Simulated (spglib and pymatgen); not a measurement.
Gd$_{3}$Cu$_{3}$Sb$_{4}$ in I-43d

Space group I-43d (No. 220); a = b = c = 9.669 Å, α = β = γ = 90.00°

```csv
atom,site,symmetry,x,y,z
Gd,12b,-4..,0.1250,0.5000,0.2500
Cu,12a,-4..,0.0000,0.2500,0.3750
Sb,16c,.3.,0.1705,0.1705,0.1705
```

Question: Generate every atomic position in the conventional cell.

Answer: 40 atoms, in fractional coordinates:

```tsv
atom	x	y	z
Gd	0.0000	0.2500	0.8750
Gd	0.0000	0.7500	0.6250
Gd	0.1250	0.5000	0.2500
Gd	0.2500	0.1250	0.5000
Gd	0.2500	0.8750	0.0000
Gd	0.3750	0.5000	0.7500
Gd	0.5000	0.2500	0.1250
Gd	0.5000	0.7500	0.3750
Gd	0.6250	0.0000	0.7500
Gd	0.7500	0.3750	0.5000
Gd	0.7500	0.6250	0.0000
Gd	0.8750	0.0000	0.2500
Cu	0.0000	0.2500	0.3750
Cu	0.0000	0.7500	0.1250
Cu	0.1250	0.0000	0.7500
Cu	0.2500	0.3750	0.0000
Cu	0.2500	0.6250	0.5000
Cu	0.3750	0.0000	0.2500
Cu	0.5000	0.2500	0.6250
Cu	0.5000	0.7500	0.8750
Cu	0.6250	0.5000	0.2500
Cu	0.7500	0.1250	0.0000
Cu	0.7500	0.8750	0.5000
Cu	0.8750	0.5000	0.7500
Sb	0.0795	0.4205	0.5795
Sb	0.0795	0.5795	0.9205
Sb	0.1705	0.1705	0.1705
Sb	0.1705	0.8295	0.3295
Sb	0.3295	0.1705	0.8295
Sb	0.3295	0.8295	0.6705
Sb	0.4205	0.4205	0.4205
Sb	0.4205	0.5795	0.0795
Sb	0.5795	0.0795	0.4205
Sb	0.5795	0.9205	0.0795
Sb	0.6705	0.3295	0.8295
Sb	0.6705	0.6705	0.6705
Sb	0.8295	0.3295	0.1705
Sb	0.8295	0.6705	0.3295
Sb	0.9205	0.0795	0.5795
Sb	0.9205	0.9205	0.9205
```

Coordinates from mp-1189617 of the Materials Project (computed, not measured). Analysis: spglib and pymatgen, 0.01 Å.
